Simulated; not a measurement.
Band structure of SrAl2 (P1, 6 atoms in the cell).

```yaml
crystal:
  lattice:
    - [0.00000, 4.12875, 4.12875]
    - [4.12875, 0.00000, 4.12875]
    - [4.12875, 4.12875, 0.00000]
  atoms:
    - { symbol: Sr, position: [0.99724, 0.01057, 0.99634] }
    - { symbol: Sr, position: [0.25219, 0.25431, 0.23931] }
    - { symbol: Al, position: [0.63356, 0.62478, 0.61771] }
    - { symbol: Al, position: [0.11790, 0.61619, 0.63654] }
    - { symbol: Al, position: [0.62857, 0.62637, 0.13227] }
    - { symbol: Al, position: [0.62055, 0.11778, 0.62784] }
```

Level of theory: LDA (PW92), PAW files made with PBE (plane waves).

Settings: basis.ecutwfc = 420 eV; kpoints.mp_grid.grid = 4 4 4; hamiltonian.xc = lda; hamiltonian.pseudopotentials = {kind: paw} (the program's default PAW files); scf.occupations.method = fermi_dirac; scf.occupations.width = 0.05 eV; kpoints.band_path.npoints = 8.

The starting cell comes from a database of computed structures (which also holds hypothetical and non-ambient phases and stackings), without a prior relaxation at this level. Its atoms were displaced at random from the sites of space group no. 227.

Levels in eV from the Fermi level, bands 13 to 20:
| point | 13 | 14 | 15 | 16 | 17 | 18 | 19 | 20 |
|---|---|---|---|---|---|---|---|---|
| Γ | -2.27 | -1.47 | -1.46 | -1.44 | -1.02 | -1.01 | 1.42 | 3.51 |
| X | -2.25 | -2.24 | 0.91 | 1.00 | 1.57 | 1.64 | 1.72 | 1.77 |
| W | -0.84 | -0.83 | -0.57 | -0.53 | 1.37 | 1.44 | 2.54 | 2.58 |
| K | -1.92 | -0.83 | -0.03 | 0.13 | 0.90 | 1.45 | 2.34 | 2.56 |
| L | -2.46 | -0.89 | -0.87 | 0.92 | 0.96 | 1.04 | 2.43 | 2.45 |
| U | -1.92 | -0.82 | -0.02 | 0.12 | 0.90 | 1.44 | 2.33 | 2.58 |

Bands cross the Fermi level along this path, so the cell is metallic at this level.

Keys are those of the program.
